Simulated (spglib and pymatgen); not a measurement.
```cif
data_Cl20Rb4Sr8
_chemical_formula_sum 'Rb4 Sr8 Cl20'
_space_group_name_H-M_alt 'P21/c'
_space_group_IT_number 14
_space_group_name_Hall '-P 2ybc'
_cell_length_a 9.04349
_cell_length_b 7.94100
_cell_length_c 12.74642
_cell_angle_alpha 90.000
_cell_angle_beta 90.174
_cell_angle_gamma 90.000
loop_
_atom_site_label
_atom_site_type_symbol
_atom_site_symmetry_multiplicity
_atom_site_Wyckoff_symbol
_atom_site_fract_x
_atom_site_fract_y
_atom_site_fract_z
_atom_site_occupancy
Rb1 Rb 4 e 0.48940 0.44600 0.16570 1
Sr1 Sr 4 e 0.00120 0.97680 0.32250 1
Sr2 Sr 4 e 0.24760 0.93400 0.00590 1
Cl1 Cl 4 e 0.46580 0.32720 0.41840 1
Cl2 Cl 4 e 0.21130 0.16710 0.18380 1
Cl3 Cl 4 e 0.77490 0.19140 0.21600 1
Cl4 Cl 4 e 0.21110 0.54980 0.00240 1
Cl5 Cl 4 e 0.03790 0.34000 0.39940 1
```

With the formal charges Rb +1, Sr +2, Cl -1, give the electrostatic site potentials and the Ewald energy per formula unit.

Ewald energy -55.09 eV per RbSr2Cl5 (-5315 kJ/mol). Potentials: Rb (4e) -8.56 V, Sr (4e at 0.001, 0.977, 0.323) -14.87 V, Sr (4e at 0.248, 0.934, 0.006) -15.16 V, Cl (4e at 0.466, 0.327, 0.418) 7.51 V, Cl (4e at 0.211, 0.167, 0.184) 8.22 V, Cl (4e at 0.775, 0.191, 0.216) 8.68 V, Cl (4e at 0.211, 0.550, 0.002) 8.17 V, Cl (4e at 0.038, 0.340, 0.399) 8.97 V (zero of potential: the cell average). This is the point-charge term alone, without repulsion, polarisation or covalency.

The structure is the DFT-relaxed one (GGA, GGA+U or r2SCAN) of Materials Project entry mp-1209161. Analysis: spglib and pymatgen, 0.01 Å.
